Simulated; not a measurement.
System: bromo(trihydroxy)silane, sum formula H3SiO3Br, net charge 0, singlet state. SMILES: O[Si](O)(O)Br
Geometry from a B3LYP-D3(BJ)/def2-TZVP optimisation:
```
Si
O 1 1.6237
H 2 0.9607 1 118.73
O 1 1.6237 2 109.65 3 66.22
H 4 0.9607 1 118.73 2 -173.34
O 1 1.6237 2 109.65 3 -173.34
H 6 0.9607 1 118.73 2 66.22
Br 1 2.2457 2 109.29 3 -53.56
```
Charge 0, spin multiplicity 1.

Quantity: atomisation energy (electronic, to ground-state atoms), in kJ/mol. Valence correlation only, unless marked. Open shells are spin-unrestricted. Spin-orbit coupling is left out. Frozen are the shells of the preceding noble gas and the d and f shells that filled before the atom's block. Non-relativistic. The coupled-cluster limit lacks core correlation, which all-electron functionals hold. CBS(X,Y): correlation extrapolated as X^-3; Hartree-Fock from the larger set. The bracket is a focal-point correction in the basis named.

```csv
level,program,atomisation energy (kJ/mol),minus last row,rough core time
HF/STO-3G,unnamed code,1911.0,-1268.5,-
HF/def2-TZVPP,unnamed code,2198.4,-981.1,-
HF/def2-TZVPPD,unnamed code,2199.5,-980.0,-
revPBE-D4/def2-TZVPD,unnamed code + dftd4,3093.7,-85.8,under 20 s
revPBE/def2-TZVPD,unnamed code,3036.3,-143.2,under 20 s
r2SCAN-D4/def2-TZVPD,unnamed code + dftd4,3163.5,-16.0,under 20 s
PBE0-D4/def2-TZVPD,unnamed code + dftd4,3111.4,-68.1,under 20 s
BHLYP-D4/def2-TZVPD,unnamed code + dftd4,2997.2,-182.3,under 20 s
BHLYP/def2-TZVPD,unnamed code,2970.7,-208.8,under 20 s
HSE06-D3(BJ)/def2-TZVPD,unnamed code + dftd3,3111.4,-68.1,under 20 s
HSE06-D4/def2-TZVPD,unnamed code + dftd4,3114.5,-65.0,under 20 s
LC-wPBE-D3(BJ)/def2-TZVPD,unnamed code + dftd3,3138.0,-41.5,under 20 s
B2PLYP-D4/def2-TZVPD,unnamed code + dftd4,3114.8,-64.7,under 20 s
B2PLYP/def2-TZVPD,unnamed code,3100.8,-78.7,under 20 s
RI-MP2/def2-TZVPP,unnamed code,3189.8,10.3,under 20 s
RI-MP2/def2-QZVPPD,unnamed code,3258.6,79.1,21 s
SCS-MP2/STO-3G,unnamed code,2266.6,-912.9,-
SCS-MP2/6-31G*,unnamed code,2823.6,-355.9,-
SCS-MP2/def2-SVPD,unnamed code,2991.0,-188.5,-
SCS-MP2/def2-TZVPP,unnamed code,3137.6,-41.9,-
"RI-MP2/CBS(def2-TZVPPD,def2-QZVPPD)+[CCSD(T)-MP2]/def2-TZVPPD",unnamed code,3179.5,0.0,11 min
```

Core times are rough, on shared machines, summed over the molecules involved; a dash marks a level read off another run, or run on other hardware, by another program or under a memory cap.
